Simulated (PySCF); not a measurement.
Gas-phase reaction: 2 SiHCl + 4 Cl ⇌ SiH₂Cl₂ + SiCl₄

Method: PySCF energies (xtb for GFN2) plus ideal-gas RRHO corrections (1 bar). † marks an energy on the PBE0/def2-TZVP geometry and frequencies; other levels use their own. MP2 freezes the core. 6-31G* has spherical d functions here. Open shells (unrestricted): Cl (multiplicity 2); the rest are closed-shell singlets. GFN2 has no spin-polarisation term. Spin-orbit splitting is ignored; it lowers the true energy and changes the entropy of Cl. B3LYP is the form with VWN-RPA correlation. SiHCl: computed as isolated molecules; such fragments, hydroxides, amides, oligomers or adducts are transient or little studied in the gas. MP2 isn't extrapolated to the basis-set limit.

MP2/def2-TZVPP† gives ΔH°(298 K) = -1644 kJ.

Task: What do B3LYP/6-31G*, GFN2-xTB, PBE0/def2-QZVP† give?

Result: B3LYP/6-31G*: -1425 kJ; GFN2-xTB: -1429 kJ; PBE0/def2-QZVP†: -1581 kJ. For scale, ΔH°(298 K) is -1644 kJ at this level, -1589 kJ at ωB97M-V/def2-TZVP†, and runs from -1803 to -1169 kJ over the 20 levels computed.
